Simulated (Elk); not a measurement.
# Bands of CdCo3N in the lowest magnetic state tried

Aim: the bands and densities of states of CdCo3N in the lowest state of several starts.

Calculated with Elk 11.2.3 (patched build); PBE; all-electron APW+lo, Dirac cores, scalar-relativistic bands.

## (1) The structure

The structure is cubic, space group Pm-3m (No. 221). The conventional cell has a = 3.842 Å, b = 3.842 Å, c = 3.842 Å, α = 90.00°, β = 90.00°, γ = 90.00°. Nearest to Cd lie 12 Co at 2.72 Å. Nearest to Co lie 2 N at 1.92 Å. Nearest to N lie 6 Co at 1.92 Å. Farther neighbours and most contacts between anions are not listed.

## (2) The magnetic state

Bands and densities of states are read from a converged potential, so the magnetic state comes first.

This is the lowest of the starts that converged (ferro +++).

Moments are seeded by fields in the spheres (the last three columns under atoms), set against the wanted direction and reduced each loop.

The input, elk.in:

```
tasks
  0

xctype
  20

rgkmax
  7.0

nempty
  12

swidth
  0.005

reducebf
  0.5

epsengy
  1e-05

maxscl
  100

lmaxi
  2

spinpol
  .true.

sppath
  './'

avec
  7.26013879820 0.00000000000 0.00000000000
  0.00000000000 7.26013879820 0.00000000000
  0.00000000000 0.00000000000 7.26013879820

atoms
  3
  'Cd.in'
  1
  0.0000000000 0.0000000000 0.0000000000   0.000000 0.000000 0.000000
  'Co.in'
  3
  0.0000000000 0.5000000000 0.5000000000   0.000000 0.000000 -0.100000
  0.5000000000 0.0000000000 0.5000000000   0.000000 0.000000 -0.100000
  0.5000000000 0.5000000000 0.0000000000   0.000000 0.000000 -0.100000
  'N.in'
  1
  0.5000000000 0.5000000000 0.5000000000   0.000000 0.000000 0.000000

ngridk
  6 6 6
```

Launch:

```
OMP_NUM_THREADS=2 elk
```

Numbers of over 12 decimals in the logs are rounded to 6 here.

Log:

```text
Warning(gndstate): core states of species 1 leak from the muffin-tin :   0.2473497507E-03
Warning(gndstate): core states of species 2 leak from the muffin-tin :   0.2871180897E-02

--- INFO.OUT ---
┌─────────────────────────┐
│ Elk code version 11.2.3 │
└─────────────────────────┘

All units are atomic (Hartree, Bohr, etc.)

┌─────────────────────────────────────────────────┐
│ Ground-state run starting from atomic densities │
└─────────────────────────────────────────────────┘

Lattice vectors :
   7.260138798       0.000000000       0.000000000
   0.000000000       7.260138798       0.000000000
   0.000000000       0.000000000       7.260138798

Species : 1 (Cd)
 parameters loaded from : Cd.in
 name : cadmium
 nuclear charge    :   -48.00000000
 electronic charge :    48.00000000
 atomic mass :    204912.7176
 muffin-tin radius :    2.600000000
 number of radial points in muffin-tin :   1193
 inner part over the whole radius :   0.9972693929E-02
 number on inner part of muffin-tin    :    850
 approximate nuclear radius :   0.8708852602E-04
 number of mesh points to nuclear radius :    426
 atomic positions (lattice), magnetic fields (Cartesian) :
  1 :   0.00000000  0.00000000  0.00000000    0.00000000  0.00000000  0.00000000

Species : 2 (Co)
 parameters loaded from : Co.in
 name : cobalt
 nuclear charge    :   -27.00000000
 electronic charge :    27.00000000
 atomic mass :    107428.6517
 muffin-tin radius :    2.045753942
 number of radial points in muffin-tin :    993
 inner part over the whole radius :   0.9999440193E-02
 number on inner part of muffin-tin    :    698
 approximate nuclear radius :   0.7243775530E-04
 number of mesh points to nuclear radius :    337
 atomic positions (lattice), magnetic fields (Cartesian) :
  1 :   0.00000000  0.50000000  0.50000000    0.00000000  0.00000000 -0.10000000
  2 :   0.50000000  0.00000000  0.50000000    0.00000000  0.00000000 -0.10000000
  3 :   0.50000000  0.50000000  0.00000000    0.00000000  0.00000000 -0.10000000

Species : 3 (N)
 parameters loaded from : N.in
 name : nitrogen
 nuclear charge    :   -7.000000000
 electronic charge :    7.000000000
 atomic mass :    25532.65216
 muffin-tin radius :    1.534315457
 number of radial points in muffin-tin :    593
 inner part over the whole radius :   0.9930328995E-02
 number on inner part of muffin-tin    :    405
 approximate nuclear radius :   0.4939692610E-04
 number of mesh points to nuclear radius :    171
 atomic positions (lattice), magnetic fields (Cartesian) :
  1 :   0.50000000  0.50000000  0.50000000    0.00000000  0.00000000  0.00000000

Total number of atoms per unit cell :    5
Total muffin-tin volume :    196.3414967
 ratio of muffin-tin to unit cell volume :   0.5130708331

Spin treatment :
 spin-polarised
 global magnetic field (Cartesian) :    0.000000000       0.000000000       0.000000000
 collinear magnetisation in z-direction

Number of Bravais lattice symmetries :   48
Number of crystal symmetries         :   48
Crystal has inversion symmetry
Real symmetric eigensolver will be used

k-point grid :      6     6     6
k-point offset :    0.000000000       0.000000000       0.000000000
k-point set is reduced with full crystal symmetry group
Total number of k-points :       20

Muffin-tin radius times maximum |G+k| :    7.000000000
 using average radius
Maximum |G+k| for APW functions       :    3.407461097
Maximum (1/2)|G+k|²                   :    5.805395564
Maximum |G| for potential and density :    12.00000000
Constant for pseudocharge density :    8
 order of it for each species :   15  15  15
 order of it for pair densities of each species (exact exchange by exxq0 0: 15) :   15   9   4
Radial integration step length :    1

G-vector grid sizes :     28    28    28
Number of G-vectors :    11075

Maximum angular momentum used for
 APW functions            :    8
 outer part of muffin-tin :    6
 inner part of muffin-tin :    2

Number of empty states         :     60
Total number of valence states :    190
Total number of core states    :     68

Third-order local-orbitals added for an l without core states : T
Total number of local-orbitals :     91

Exchange-correlation functional :     20     0     0
 Perdew-Burke-Ernzerhof, Phys. Rev. Lett. 77, 3865 (1996)
 gradient requirement :    1
 generalised gradient approximation (GGA)

Smearing type :    3
 Fermi-Dirac
Smearing width :   0.5000000000E-02
Effective electronic temperature (K) :    1578.875124

Mixing type :    3
 Broyden mixing, J. Phys. A: Math. Gen. 17, L317 (1984)

Kohn-Sham potential initialised from atomic data

┌──────────────────────────────┐
│ Self-consistent loop started │
└──────────────────────────────┘

┌─────────────────┐
│ Loop number : 1 │
└─────────────────┘

Energies :
 Fermi                       :     0.218544
 sum of occupied eigenvalues :     -5801.7679462458
 electron kinetic            :      10162.296028625
 core electron kinetic       :      9563.3321762208
 Coulomb                     :     -19653.421079205
 Coulomb potential           :     -15513.283366015
 nuclear-nuclear             :     -1419.1641399658
 electron-nuclear            :     -21000.929851590
 Hartree                     :      2766.6729123511
 Madelung                    :     -11896.779396198
 xc potential                :     -450.49547054258
 xc effective B-field        :    -0.175048
 external B-field            :      0.000000
 exchange                    :     -334.39762521823
 correlation                 :     -6.661941
 electron entropic           :    -0.12608446305843E-01
 total energy                :     -9832.1972254111
 (external B-field energy excluded from total)

Density of states at Fermi energy :    159.6071677
 (states/Hartree/unit cell)

Estimated indirect band gap :   0.9355284112E-03
 from k-point 4 to k-point 3
Estimated direct band gap   :   0.1321289542E-02
 at k-point 4

Charges :
 core                        :    68.00000000
 valence                     :    68.00000000
 interstitial                :    6.904762669
 muffin-tins (core leakage)
  species : 1 (Cd)
   atom 1                    :    46.36545126     (  0.2704952574E-03)
  species : 2 (Co)
   atom 1                    :    25.46515050     (  0.2895602526E-02)
   atom 2                    :    25.46515050     (  0.2895602526E-02)
   atom 3                    :    25.46515050     (  0.2895602526E-02)
  species : 3 (N)
   atom 1                    :    6.334334571     (  0.2795089025E-05)
 total in muffin-tins        :    129.0952373
 total calculated charge     :    135.9903593
 total charge                :    136.0000000
 error                       :   0.9640677462E-02

Moments :
 interstitial                :  -0.2963768991
 muffin-tins
  species : 1 (Cd)
   atom 1                    :  -0.1235678846
  species : 2 (Co)
   atom 1                    :    1.622730328
   atom 2                    :    1.622730328
   atom 3                    :    1.622730328
  species : 3 (N)
   atom 1                    :   0.8878754192E-02
 total in muffin-tins        :    4.753501855
 total moment                :    4.457124955

[... earlier loops left out ...]

┌──────────────────┐
│ Loop number : 21 │
└──────────────────┘

Energies :
 Fermi                       :     0.342055
 sum of occupied eigenvalues :     -5787.7222313762
 electron kinetic            :      10164.082693883
 core electron kinetic       :      9563.0525450516
 Coulomb                     :     -19654.430567194
 Coulomb potential           :     -15508.323051548
 nuclear-nuclear             :     -1419.1641399658
 electron-nuclear            :     -21007.783214882
 Hartree                     :      2772.5167876539
 Madelung                    :     -11900.269041420
 xc potential                :     -443.39525850373
 xc effective B-field        :    -0.86615572467974E-01
 external B-field            :      0.000000
 exchange                    :     -334.13556286603
 correlation                 :     -6.679153
 electron entropic           :    -0.10815061630663E-01
 total energy                :     -9831.1734040149
 (external B-field energy excluded from total)

Density of states at Fermi energy :    129.6106180
 (states/Hartree/unit cell)

Estimated indirect band gap :   0.1278102812E-02
 from k-point 4 to k-point 17
Estimated direct band gap   :   0.3917471417E-02
 at k-point 8

Charges :
 core                        :    68.00000000
 valence                     :    68.00000000
 interstitial                :    7.150863444
 muffin-tins (core leakage)
  species : 1 (Cd)
   atom 1                    :    46.92326127     (  0.2473497507E-03)
  species : 2 (Co)
   atom 1                    :    25.39043283     (  0.2871180897E-02)
   atom 2                    :    25.39043283     (  0.2871180897E-02)
   atom 3                    :    25.39043283     (  0.2871180897E-02)
  species : 3 (N)
   atom 1                    :    5.754576793     (  0.2822892656E-05)
 total in muffin-tins        :    128.8491366
 total calculated charge     :    135.9904670
 total charge                :    136.0000000
 error                       :   0.9533030925E-02

Moments :
 interstitial                :  -0.7775247604E-01
 muffin-tins
  species : 1 (Cd)
   atom 1                    :  -0.6042588637E-01
  species : 2 (Co)
   atom 1                    :    1.100953632
   atom 2                    :    1.100953632
   atom 3                    :    1.100953632
  species : 3 (N)
   atom 1                    :   0.7390543009E-01
 total in muffin-tins        :    3.316340441
 total moment                :    3.238587965

┌──────────────────────────────┐
│ Self-consistent loop stopped │
└──────────────────────────────┘

Warning : core states of species 1 leak from the muffin-tin :   0.2473497507E-03

Warning : core states of species 2 leak from the muffin-tin :   0.2871180897E-02

Wrote STATE.OUT
```

The job ended after 7.6 min (2 threads of Intel Xeon Platinum 8559C (Emerald Rapids), shared host; peak memory 0.27 GiB).

Spin moment in the muffin-tin sphere by atom:

| atom | spin moment in the muffin-tin sphere (μB) |
| --- | --- |
| Cd1 | -0.06 |
| Co2 | 1.10 |
| Co3 | 1.10 |
| Co4 | 1.10 |
| N5 | 0.07 |

Read from the output:

- density of states at the Fermi level: 4.763 states/eV/cell
- moment between the spheres: -0.07775 μB
- magnetization: 3.239 μB
- final state: ferromagnetic

## (3) Levels along a path and on the mesh

The potential is kept. Point names follow a standard table for this cell's lattice and can differ from other conventions. The density of states is interpolated from the levels on the mesh (so its value at the Fermi level can differ from the smeared one of the ground-state run), and the bands are solved anew along a path of special points.

The input, elk.in:

```
tasks
  10
  20
  15
  33
  73

xctype
  20

rgkmax
  7.0

nempty
  12

swidth
  0.005

reducebf
  0.5

epsengy
  1e-05

maxscl
  100

lmaxi
  2

spinpol
  .true.

sppath
  './'

avec
  7.26013879820 0.00000000000 0.00000000000
  0.00000000000 7.26013879820 0.00000000000
  0.00000000000 0.00000000000 7.26013879820

atoms
  3
  'Cd.in'
  1
  0.0000000000 0.0000000000 0.0000000000   0.000000 0.000000 0.000000
  'Co.in'
  3
  0.0000000000 0.5000000000 0.5000000000   0.000000 0.000000 -0.000100
  0.5000000000 0.0000000000 0.5000000000   0.000000 0.000000 -0.000100
  0.5000000000 0.5000000000 0.0000000000   0.000000 0.000000 -0.000100
  'N.in'
  1
  0.5000000000 0.5000000000 0.5000000000   0.000000 0.000000 0.000000

ngridk
  6 6 6

wplot
  300 60 1
  -0.35000 0.25000

plot1d
  7 84
  0.00000000 0.00000000 0.00000000
  0.00000000 0.50000000 0.00000000
  0.50000000 0.50000000 0.00000000
  0.00000000 0.00000000 0.00000000
  0.50000000 0.50000000 0.50000000
  0.00000000 0.50000000 0.00000000
  0.50000000 0.50000000 0.50000000

plot3d
  0 0 0
  1 0 0
  0 1 0
  0 0 1
  20 20 20
```

Launch:

```
OMP_NUM_THREADS=2 elk
```

Log:

```text
┌─────────────────────────────────┐
│ Elk code version 11.2.3 started │
└─────────────────────────────────┘

Info(readinput): the functional depends on the density's gradient
 muffin-tin radial points multiplied by    2.00000
 (not where nrmtscf is given)

┌───────────────────┐
│ Current task : 10 │
└───────────────────┘
Info(checkmt): changed muffin-tin radius of species 2 (Co) from   2.4000 to   2.0458
Info(checkmt): changed muffin-tin radius of species 3 (N) from   1.8000 to   1.5343

Info(writedos):
 Total density of states written to TDOS.OUT

 Partial density of states written to PDOS_Sss_Aaaaa.OUT
 for all species and atoms

 Spin-quantisation axis :    0.000000000       0.000000000       1.000000000

 Eigenvalues of a random matrix symmetrised with the site
 symmetries in the Yₗₘ basis written to ELMIREP.OUT for all
 species and atoms. Degenerate eigenvalues correspond to
 irreducible representations of each site symmetry group

 Interstitial density of states written to IDOS.OUT

 Fermi energy is at zero in plots

 DOS units are states/Hartree/unit cell

┌───────────────────┐
│ Current task : 20 │
└───────────────────┘

Info(bandstr):
 Band structure plot written to BAND.OUT

 Fermi energy is at zero in plot

 Vertex location lines written to BANDLINES.OUT

┌───────────────────┐
│ Current task : 15 │
└───────────────────┘

Info(writelsj):
 muffin-tin L, S and J expectation values written to LSJ.OUT

┌───────────────────┐
│ Current task : 33 │
└───────────────────┘

Info(rhoplot): 3D density plot written to RHO3D.OUT

┌───────────────────┐
│ Current task : 73 │
└───────────────────┘

Info(vecplot):
 3D magnetisation density written to MAG3D.OUT

┌──────────────────┐
│ Elk code stopped │
└──────────────────┘
```

Run time: 2.6 min. Hardware: 2 threads; peak memory 0.36 GiB; 4.9 min of CPU time.

Electronic bands along the path, in eV, zero at the Fermi level; # counts the bands kept:

| point | up #21 | up #22 | up #23 | up #24 | down #18 | down #19 | down #20 | down #21 |
| --- | --- | --- | --- | --- | --- | --- | --- | --- |
| Γ | -0.92 | -0.92 | -0.61 | 1.55 | -0.28 | -0.28 | 0.57 | 0.57 |
| 0.45 of the way | -0.88 | -0.88 | -0.80 | 1.85 | -0.47 | -0.34 | 0.44 | 0.50 |
| X | -0.93 | -0.81 | -0.81 | 1.72 | -0.50 | -0.43 | -0.01 | 0.40 |
| 0.45 of the way | -1.14 | -0.47 | -0.42 | 1.62 | -0.25 | -0.16 | -0.10 | 0.08 |
| M | -0.33 | -0.33 | -0.18 | -0.13 | -0.43 | -0.31 | -0.21 | 0.52 |
| halfway | -1.05 | -0.57 | -0.41 | 1.77 | -0.27 | -0.25 | 0.13 | 0.25 |
| Γ | -0.92 | -0.92 | -0.61 | 1.55 | -0.28 | -0.28 | 0.57 | 0.57 |
| halfway | -0.78 | -0.09 | -0.09 | 1.97 | -0.37 | -0.23 | -0.23 | 0.58 |
| R | -0.87 | -0.87 | -0.87 | 1.06 | -1.17 | -0.10 | -0.10 | 0.49 |
| halfway | -0.95 | -0.62 | 0.50 | 1.80 | -0.56 | -0.13 | -0.12 | 0.40 |
| X | -0.93 | -0.81 | -0.81 | 1.72 | -0.50 | -0.43 | -0.01 | 0.40 |
| 0.47 of the way | -0.96 | -0.64 | 0.41 | 1.93 | -0.49 | -0.15 | -0.15 | 0.39 |
| R | -0.87 | -0.87 | -0.87 | 1.06 | -1.17 | -0.10 | -0.10 | 0.49 |

The density of states has structure finer than the step of the table below, so its rows give means over 1 eV, whole bins alone (the curve runs from -9.52 to 6.75 eV). Peaks (eV: height): up -8.7: 13.3, -3.1: 4.81, -1.6: 5.52, -1.1: 9.72; down -8.7: 13.8, -0.8: 7.23, -0.3: 6.86, 0.8: 4.56; Cd1 d up -8.7: 12.0; Cd1 d down -8.7: 12.3; Co2 d up -3.0: 1.12, -1.6: 1.63, -1.1: 2.98, -0.4: 1.02.

Table of density of states by energy, zero at the Fermi level; means over each step; 7 of 8 lines; values in states/eV/cell:

| energy (eV) | up | down | Cd1 d up | Cd1 d down | Co2 d up | Co2 d down | N5 p up |
| --- | --- | --- | --- | --- | --- | --- | --- |
| -9 | 4.40 | 4.47 | 3.81 | 3.94 | 0.0262 | 0.0195 | 0.0623 |
| -8 | 1.46 | 0.931 | 0.687 | 0.555 | 0.0373 | 0.0136 | 0.196 |
| -7 | 1.02 | 1.27 | 0.0923 | 0.111 | 0.0668 | 0.0622 | 0.289 |
| -6 | 1.06 | 1.07 | 0.0434 | 0.0409 | 0.0724 | 0.0597 | 0.365 |
| -5 | 1.06 | 1.25 | 0.0216 | 0.0271 | 0.103 | 0.0975 | 0.154 |
| -4 | 0.349 | 0.0951 | 0.00436 | 0.00131 | 0.0565 | 0.0118 | 0.00708 |
| -3 | 3.61 | 1.13 | 0.0550 | 0.0160 | 0.851 | 0.181 | 0.0352 |
| -2 | 4.36 | 2.73 | 0.0611 | 0.0487 | 1.23 | 0.610 | 0.0329 |
| -1 | 4.34 | 4.30 | 0.0419 | 0.0675 | 1.31 | 1.20 | 0.0596 |
| 0 | 1.35 | 3.70 | 0.00817 | 0.0363 | 0.341 | 1.12 | 0.106 |
| 1 | 0.424 | 2.10 | 0.00708 | 0.00363 | 0.0818 | 0.587 | 0.0358 |
| 2 | 0.940 | 0.872 | 0.00824 | 0.00785 | 0.165 | 0.180 | 0.102 |
| 3 | 1.13 | 1.21 | 0.0138 | 0.0111 | 0.144 | 0.201 | 0.140 |
| 4 | 0.579 | 0.881 | 0.00798 | 0.0120 | 0.0523 | 0.105 | 0.0733 |
| 5 | 0.763 | 0.658 | 0.0313 | 0.0229 | 0.0449 | 0.0494 | 0.0435 |
| 6 | 0.279 | 0.355 | 0.00974 | 0.0139 | 0.0179 | 0.0244 | 0.0193 |

## (4) What came out

```
state          : ferromagnetic
largest moment : 1.10 μB
```

**Reading.** Right at the Fermi level (the table gives means over its steps) the density of states is 1.1 states/eV a cell for spin up and 3.7 for spin down. Within the window shown, the centres of the Co2 d states of the two spins lie 1.0 eV apart, a rough measure of the splitting of the spins. The state is the lowest of the starts that converged; no opposed start was among them. These are Kohn–Sham levels without spin–orbit coupling. With a GGA and lmaxo under 10 this build's totals carry angular errors that reach some ten meV an atom in oxides, so smaller differences are in doubt.

[Logs and program files are shortened in this print: banners, set-up blocks, solver, clock and traceback lines can be left out without a mark of their own.]

[Logs are printed without paths, hosts, clocks, repeated set-up lines and the standing remarks that a program may print on its own settings, such as how far it seeks lower states.]

[Hosts, paths, dates, database ids (printed as entryN), source tags and the programs' standing remarks are cut or masked in the printed files.]

[Where a cell is said to come from a database of computed structures, the database is the Materials Project.]
